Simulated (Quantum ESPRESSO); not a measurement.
# NdTl: parallel and opposed starts, part 2 of 2

Does NdTl prefer parallel or opposed moments, or none?

Quantum ESPRESSO 7.5; PBE with U = 3.6 eV on Nd f (atomic projectors); plane waves with SSSP 1.3 efficiency PBE potentials, no spin-orbit coupling.

So far, absolute magnetization (μB): step 2 (run 1, typed as ferro +) 3.50.

## (5) Start 4: antiferro q=(0,1/2,1/2) +−

This order needs a doubled cell of 4 atoms.

pw.in reads:

```
&CONTROL
  calculation = 'scf'
  prefix = 'pwscf'
  outdir = './tmp'
  pseudo_dir = './pseudo'
  disk_io = 'nowf'
/
&SYSTEM
  ibrav = 0
  nat = 4
  ntyp = 3
  ecutwfc = 50
  ecutrho = 400
  nbnd = 36
  occupations = 'smearing'
  smearing = 'fd'
  degauss = 0.00999582
  nspin = 2
  starting_magnetization(1) = 0.2143
  starting_magnetization(2) = -0.2143
  starting_magnetization(3) = 0
/
&ELECTRONS
  conv_thr = 8d-09
  electron_maxstep = 150
  mixing_beta = 0.3
/
ATOMIC_SPECIES
Nd1   144.2420 Nd.paw.z_14.atompaw.wentzcovitch.v1.2.upf
Nd2   144.2420 Nd.paw.z_14.atompaw.wentzcovitch.v1.2.upf
Tl    204.3800 Tl_pbe_v1.2.uspp.F.UPF
CELL_PARAMETERS angstrom
   3.8480000000    0.0000000000    0.0000000000
   0.0000000000    7.6960000000    0.0000000000
   0.0000000000    3.8480000000    3.8480000000
ATOMIC_POSITIONS crystal
Nd1     0.0000000000    0.0000000000    0.0000000000
Nd2     0.0000000000    0.5000000000    0.0000000000
Tl      0.5000000000    0.0000000000    0.5000000000
Tl      0.5000000000    0.5000000000    0.5000000000
K_POINTS automatic
8 4 8 0 0 0
HUBBARD {atomic}
U Nd1-4f 3.6000
U Nd2-4f 3.6000
```

The run is started by

```
> OMP_NUM_THREADS=1 mpirun -n 2 pw.x -nk 2 -in pw.in > pw.out
```

Output:

```text
     [... lines left out ...]
Program PWSCF v.7.5 starts
     [... lines left out ...]
     number of atoms/cell      =            4
     [... lines left out ...]
     number of electrons       =        54.00
     number of Kohn-Sham states=           36
     kinetic-energy cutoff     =      50.0000  Ry
     charge density cutoff     =     400.0000  Ry
     scf convergence threshold =      8.0E-09
     [... lines left out ...]
     16 Sym. Ops., with inversion, found
     [... lines left out ...]
     number of k points=    45  Fermi-Dirac smearing, width (Ry)=  0.0100
     [... lines left out ...]
     iteration # 65     ecut=    50.00 Ry     beta= 0.30
     [... lines left out ...]
     Magnetic moment per site  (integrated on atomic sphere of radius R)
     atom   1 (R=0.357)  charge= 12.0498  magn=  3.6424
     atom   2 (R=0.357)  charge= 12.0577  magn= -3.6694
     atom   3 (R=0.357)  charge= 11.9644  magn= -0.0023
     atom   4 (R=0.357)  charge= 11.9644  magn= -0.0023
     [... lines left out ...]
     Tr[ns(  1)] (up, down, total) =   3.65533  0.02133  3.67666
     [... lines left out ...]
     Tr[ns(  2)] (up, down, total) =   0.02094  3.68022  3.70116
     [... lines left out ...]
     the Fermi energy is    12.7554 ev
!    total energy              =   -1364.71286351 Ry
     estimated scf accuracy    <          3.9E-09 Ry
     smearing contrib. (-TS)   =      -0.02788859 Ry
     [... lines left out ...]
     total magnetization       =    -0.05 Bohr mag/cell
     absolute magnetization    =     7.76 Bohr mag/cell
     convergence has been achieved in  65 iterations
```

Run time: 15 min. Hardware: 2 MPI ranks of Intel Xeon 6975P-C (Granite Rapids), shared host; peak memory 1.5 GiB.

This step gave:

- smearing term TS: 0.3794 eV
- magnetization: -0.046 μB
- absolute magnetization: 7.761 μB
- final state: antiferromagnetic
- largest moment: 3.669 μB

## (6) Start 5: no spin polarisation

pw.in reads:

```
&CONTROL
  calculation = 'scf'
  prefix = 'pwscf'
  outdir = './tmp'
  pseudo_dir = './pseudo'
  disk_io = 'nowf'
/
&SYSTEM
  ibrav = 0
  nat = 2
  ntyp = 2
  ecutwfc = 50
  ecutrho = 400
  nbnd = 20
  occupations = 'smearing'
  smearing = 'fd'
  degauss = 0.00999582
/
&ELECTRONS
  conv_thr = 4d-09
  electron_maxstep = 150
  mixing_beta = 0.3
/
ATOMIC_SPECIES
Nd    144.2420 Nd.paw.z_14.atompaw.wentzcovitch.v1.2.upf
Tl    204.3800 Tl_pbe_v1.2.uspp.F.UPF
CELL_PARAMETERS angstrom
   3.8480000000    0.0000000000    0.0000000000
   0.0000000000    3.8480000000    0.0000000000
   0.0000000000    0.0000000000    3.8480000000
ATOMIC_POSITIONS crystal
Nd      0.0000000000    0.0000000000    0.0000000000
Tl      0.5000000000    0.5000000000    0.5000000000
K_POINTS automatic
8 8 8 0 0 0
HUBBARD {atomic}
U Nd-4f 3.6000
```

Output:

```text
     [... lines left out ...]
Program PWSCF v.7.5 starts
     [... lines left out ...]
     number of atoms/cell      =            2
     [... lines left out ...]
     number of electrons       =        27.00
     number of Kohn-Sham states=           20
     kinetic-energy cutoff     =      50.0000  Ry
     charge density cutoff     =     400.0000  Ry
     scf convergence threshold =      4.0E-09
     [... lines left out ...]
     48 Sym. Ops., with inversion, found
     [... lines left out ...]
     number of k points=    35  Fermi-Dirac smearing, width (Ry)=  0.0100
     [... lines left out ...]
     iteration # 32     ecut=    50.00 Ry     beta= 0.30
     [... lines left out ...]
     Tr[ns(  1)] =   3.34652
     [... lines left out ...]
     the Fermi energy is    12.7840 ev
!    total energy              =    -682.02151605 Ry
     estimated scf accuracy    <          9.9E-10 Ry
     smearing contrib. (-TS)   =      -0.05763191 Ry
     [... lines left out ...]
     convergence has been achieved in  32 iterations
```

Run time: 59 s. Hardware: 2 MPI ranks; peak memory 0.64 GiB; 2 min of CPU time.

Read from the output:

| Property | Result |
| --- | --- |
| smearing term TS | 0.7841 eV |
| final state | non-magnetic (no spin polarisation) |

## (7) What a mistake does

One input was spoiled on purpose, to see how the program answers.

Edit pw.in of step 6 so:

```diff
@@ -13,3 +13,3 @@
   ecutrho = 400
-  nbnd = 20
+  nbnd = 22
   occupations = 'smearing'
@@ -17,2 +17,6 @@
   degauss = 0.00999582
+  nspin = 2
+  noncolin = .true.
+  starting_magnetization(1) = 0.2143
+  starting_magnetization(2) = 0
 /
@@ -20,3 +24,3 @@
   conv_thr = 4d-09
-  electron_maxstep = 150
+  electron_maxstep = 50
   mixing_beta = 0.3
```

Output:

```text
     [... lines left out ...]
Program PWSCF v.7.5 starts
     Error in routine iosys (1):
     noncolin .and. nspin==2 are conflicting flags
 %%%%%%%%%%%%%%%%%%%%%%%%%%%%%%%%%%%%%%%%%%%%%%%%%%%%%%%%%%%%%%%%%%%%%%%%%%%%%%
     stopping ...
```

Wall time 1 s (2 MPI ranks); peak memory 0.06 GiB.

The run ended with an error.

The program's message: “iosys (1): noncolin .and. nspin==2 are conflicting flags”

The fault put into the input: nspin and noncolin together.

## (8) The states side by side

An order is kept where moments of 0.15 μB or more survive with the typed signs; meshes match where a doubled cell samples the same k points as the first cell.

Orders:

```tsv
start	final state	typed order kept	energy over the lowest (meV a seeded atom)	largest site moment (μB)	net moment (μB a cell of the first run)	mesh matched	CPU time (s)
ferro +	ferromagnetic	yes	0	3.284	3.477	yes	301.1
antiferro q=(0,1/2,1/2) +-	antiferromagnetic	yes	89.59	3.669	0.02287	yes	1853
no spin polarisation	non-magnetic	-	4646	0	0	yes	117.4
```

## (9) Fillings of the first corrected shells

```tsv
start	type	spin	occupation numbers
ferro +	Nd	up	0.019 0.042 0.042 0.042 1.000 1.000 1.000
ferro +	Nd	down	0.003 0.003 0.003 0.006 0.006 0.006 0.007
antiferro q=(0,1/2,1/2) +-	Nd1	up	0.006 0.006 0.006 0.853 0.853 0.958 0.974
antiferro q=(0,1/2,1/2) +-	Nd1	down	0.002 0.002 0.002 0.004 0.004 0.004 0.004
antiferro q=(0,1/2,1/2) +-	Nd2	up	0.002 0.002 0.002 0.004 0.004 0.004 0.004
antiferro q=(0,1/2,1/2) +-	Nd2	down	0.006 0.006 0.006 0.901 0.908 0.908 0.947
```

## (10) What came out

```yaml
moments_largest_by_run: 3.28, 3.67, 0 μB
spread_of_the_energies_of_the_runs_with_moments: 89.6 meV a seeded atom
```

In words: Under a U these runs seem to end in unlike orbital states: the fillings of their corrected shells differ, or their energies lie too far apart for exchange alone. The differences are then no exchange energies, and the ranking says little of the magnetic order. Seeding all runs from one set of occupation matrices is the usual remedy. Open 4f shells have many stationary orbital fillings, so the state need not be the lowest, and spin-only moments miss the orbital part. Energies are free energies at an electronic temperature of 1580 K, which lowers moments and differences where the moments are itinerant.

[Logs and program files are shortened in this print: banners, set-up blocks, solver, clock and traceback lines can be left out without a mark of their own.]

[Logs are printed without paths, hosts, clocks, repeated set-up lines and the standing remarks that a program may print on its own settings, such as how far it seeks lower states.]

[Hosts, paths, dates, database ids (printed as entryN), source tags and the programs' standing remarks are cut or masked in the printed files.]

[Where a cell is said to come from a database of computed structures, the database is the Materials Project.]
